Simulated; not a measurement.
Input and output of a self-consistent single point for YBiO₂F₂ (P-4m2, 6 atoms in the cell) (unnamed code).

Method of the run: HSE06, default PAW files made with PBE (plane waves; the unnamed code).

```yaml
crystal:
  lattice:
    - [4.02236, 0.00000, 0.00000]
    - [0.00000, 4.02236, 0.00000]
    - [0.00000, 0.00000, 5.74900]
  atoms:
    - { symbol: Y, position: [0.00000, 0.00000, 0.00000] }
    - { symbol: Bi, position: [0.50000, 0.50000, 0.50000] }
    - { symbol: O, position: [0.00000, 0.50000, 0.74563] }
    - { symbol: O, position: [0.50000, 0.00000, 0.25437] }
    - { symbol: F, position: [0.00000, 0.50000, 0.21962] }
    - { symbol: F, position: [0.50000, 0.00000, 0.78038] }
```

Reference input (self-consistent single point, DFT, PBE0, plane waves, default PAW files made with PBE): basis.ecutwfc = 420 eV; kpoints.mp_grid.grid = 5 5 4; kpoints.mp_grid.shift = 0.5 0.5 0.5; hamiltonian.xc = pbe0; hamiltonian.pseudopotentials = {kind: paw} (the program's default PAW files); scf.occupations.method = fixed. This run's input differs from it in these lines:

Input for the unnamed code:
```diff
@@ -19,3 +19,3 @@
 hamiltonian:
-  xc: pbe0
+  xc: hse06
   pseudopotentials:
```

The program printed (abridged):

```
   [... inner SCF lines left out ...]
SCF 1 stopped early in 3 iterations: F = -19002.688179 eV  dr2 = 3.07e-4
Functional: x = pbe(κ = 0.804, μ = 0.2195149727645171) + 0.25 (exact − pbe) at short range (hse, ω = 0.20786987370883472 Å⁻¹), c = pbe(β = 0.06672455060314922); HSE06 as pw.x's `hse` composes it (authors' and Libxc's form: `xc: wpbeh`)
Exchange kernel: α = 0.2500, screened, ω = 0.2079 Å⁻¹, Wigner–Seitz truncation, v(0) = 1045.8338 eV·Å³, q-mesh 5×5×4, nearest image of the exchange supercell L = 20.11 Å, pair-density grid 24×24×30, without the augmentation charges, whose exchange [...]
SCF 2 stopped early in 7 iterations: F = -19007.752576 eV  dr2 = 3.12e-6
hybrid outer 1: dexx = +2.636e-2 eV, tail = 5.57e-5 eV
Exchange kernel: α = 0.2500, screened, ω = 0.2079 Å⁻¹, Wigner–Seitz truncation, v(0) = 1045.8338 eV·Å³, q-mesh 5×5×4, nearest image of the exchange supercell L = 20.11 Å, pair-density grid 24×24×30, without the augmentation charges, whose exchange [...]
SCF 3 converged in 5 iterations: F = -19007.752402 eV  dr2 = 3.39e-9
hybrid outer 2: dexx = +1.170e-6 eV, tail = 2.84e-8 eV, Δε = 2.86e-3 eV (about 7.37e-5 eV left of the loop's levels), ΔF = 4.68e-3 eV/Å (tail 5.02e-4)
hybrid SCF converged: 2 outer / 12 inner (+3 warm-up), last move |dexx| = 1.17e-6 eV, tail = 2.84e-8 eV
Stability not checked (fock_operator)
Free energy (F): -19007.752402 eV
Frozen-core exchange: fock
Internal energy: -19007.752402 eV  (E = F + TS)
E sigma→0 (E₀):  -19007.752402 eV
Fermi energy:    7.331564 eV
--- Forces (eV/Å), atoms counted from 1 ---
  atom   1  Y      0.00000000     0.00000000     0.00000000
  atom   2  Bi     0.00000000     0.00000000     0.00000000
  atom   3  O      0.00000000     0.00000000    -0.15658307
  atom   4  O     -0.00000000     0.00000000     0.15658307
  atom   5  F     -0.00000000     0.00000000    -0.20051475
  atom   6  F      0.00000000     0.00000000     0.20051475
--- Stress (GPa, compression-positive) ---
      -11.762582       0.000000       0.000000
        0.000000     -11.762582       0.000000
        0.000000       0.000000     -11.491430
  P = ⅓ Tr σ = -11.6722 GPa (-116.722 kbar)
  The stress holds the Pulay correction. Without it, at fixed plane waves, as pw.x and ABINIT print it: P = -11.9829 GPa
```

The run converged, with 15 iterations in all over 3 SCF loops. Against the reference run the pressure goes from -11.79 to -11.67 GPa, the largest force moves little (0.198 to 0.201 eV/Å) and the gap on the mesh goes from 4.405 to 3.696 eV.

The starting cell comes from a database of computed structures (which also holds hypothetical and non-ambient phases and stackings), without a prior relaxation at this level. Its lattice was rescaled by a random factor within 2.5 % of one. Spin-orbit coupling is off. With a pressure of about -12 GPa the cell is away from its equilibrium volume at this level. The unnamed code's pressure includes its estimate of the finite-basis (Pulay) stress. The shifted mesh does not hold Γ, so a gap read on it misses any band edge there.

Cost on one core of a shared machine: roughly 2 min.
